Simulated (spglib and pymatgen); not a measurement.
K(BH)$_{6}$ structure problem

Space group Fm-3 (No. 202); a = b = c = 10.5376 Å, α = β = γ = 90.00°

```
atom  site  symmetry       x       y       z
----  ----  --------  ------  ------  ------
K       8c       23.  0.2500  0.2500  0.2500
B      48h       m..  0.0000  0.0838  0.1366
H      48h       m..  0.0000  0.1416  0.2345
```

**Question.** List the strongest reflections for Mo Kα radiation (λ = 0.71073 Å).

**Answer.** Simulated powder pattern, Mo Kα, λ = 0.71073 Å (kinematic, ideal powder, no thermal factors, no anomalous dispersion; the 30 strongest lines at most, above 1 %, up to 2θ = 45°):

```tsv
2θ (°)	d (Å)	I/Imax (%)	hkl
6.70	6.084	100	(111)
7.73	5.269	9.1	(200)
10.95	3.726	65	(220)
13.42	3.042	26	(222)
15.50	2.634	9.7	(400)
16.91	2.417	3.0	(331)
17.35	2.356	63	(402)+(420)
19.02	2.151	21	(422)
22.00	1.863	2.8	(440)
23.02	1.781	4.0	(513)+(531)
23.35	1.756	15	(442)+(600)
24.63	1.666	12	(620)+(602)
25.85	1.589	8.0	(622)
27.02	1.521	5.3	(444)
28.15	1.461	12	(604)+(640)
29.23	1.408	19	(642)+(624)
30.03	1.372	3.6	(731)+(713)
31.30	1.317	3.2	(800)
32.29	1.278	4.5	(802)+(644)
33.26	1.242	5.9	(822)+(660)
34.19	1.209	4.1	(662)
35.11	1.178	3.1	(840)+(804)
36.01	1.150	6.8	(824)+(842)
36.89	1.123	3.7	(664)
38.59	1.075	3.3	(844)
39.42	1.054	3.7	(806)+(860)
40.23	1.033	5.7	(862)+(826)
41.03	1.014	4.2	(10 2 2)+(666)
42.60	0.978	7.3	(10 4 0)+(846)
43.36	0.962	2.3	(10 2 4)+(10 4 2)
```

Structure: Materials Project mp-24239, relaxed with DFT. By spglib and pymatgen, symprec 0.01 Å.
